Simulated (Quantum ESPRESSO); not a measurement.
Field gradients of K3InBr6 from the PAW reconstruction of the field gradient on a scalar-relativistic PBE ground state (a modified build of Quantum ESPRESSO, JTH datasets). The input of pw.x:

```
&CONTROL
  calculation = 'scf'
  prefix = 'x'
  pseudo_dir = './pseudo'
  outdir = './out'
  tprnfor = .true.
/
&SYSTEM
  ibrav = 0
  nat = 10
  ntyp = 3
  ecutwfc = 40
  ecutrho = 160
  occupations = 'fixed'
  nbnd = 45
/
&ELECTRONS
  conv_thr = 1e-11
/
ATOMIC_SPECIES
K 39.098 K.GGA_PBE-JTH.UPF
In 114.818 In.GGA_PBE-JTH.UPF
Br 79.904 Br.GGA_PBE-JTH.UPF
CELL_PARAMETERS angstrom
    0.000000000000     5.820875000000     5.820875000000
    5.820875000000     0.000000000000     5.820875000000
    5.820875000000     5.820875000000     0.000000000000
ATOMIC_POSITIONS crystal
K      0.750000000000     0.750000000000     0.750000000000
K      0.250000000000     0.250000000000     0.250000000000
K      0.500000000000     0.500000000000     0.500000000000
In     0.000000000000     0.000000000000    -0.000000000000
Br     0.768070000000     0.231930000000     0.231930000000
Br     0.231930000000     0.768070000000     0.768070000000
Br     0.231930000000     0.768070000000     0.231930000000
Br     0.768070000000     0.231930000000     0.768070000000
Br     0.231930000000     0.231930000000     0.768070000000
Br     0.768070000000     0.768070000000     0.231930000000
K_POINTS automatic
4 4 4 0 0 0
```
Geometry: a computed entry of the Materials Project; it was not checked against measured cells. It is K3InBr6 in Fm-3m; whether this form has been observed was not checked. Stability against distortions was not tested.

Vzz is the sum of three terms, each taken along its main axis: the smooth valence density, the ions (nucleus and frozen core) with the augmentation charges of all other spheres, and the all-electron minus smooth density in the atom's own sphere. The split hangs on the datasets.  Cores are frozen. Against all-electron runs on small test molecules, this scheme's |Vzz| missed by −5 % on Br.

```tsv
site	smooth valence density	ions and other spheres	own sphere	Vzz (a.u.)
Br (atoms 5, 6, 7, 8, 9, 10)	-0.126	0.191	___	___
```

Complete the blanks.


- Br (atoms 5, 6, 7, 8, 9, 10), own sphere: 2.449
- Br (atoms 5, 6, 7, 8, 9, 10), Vzz (a.u.): 2.514
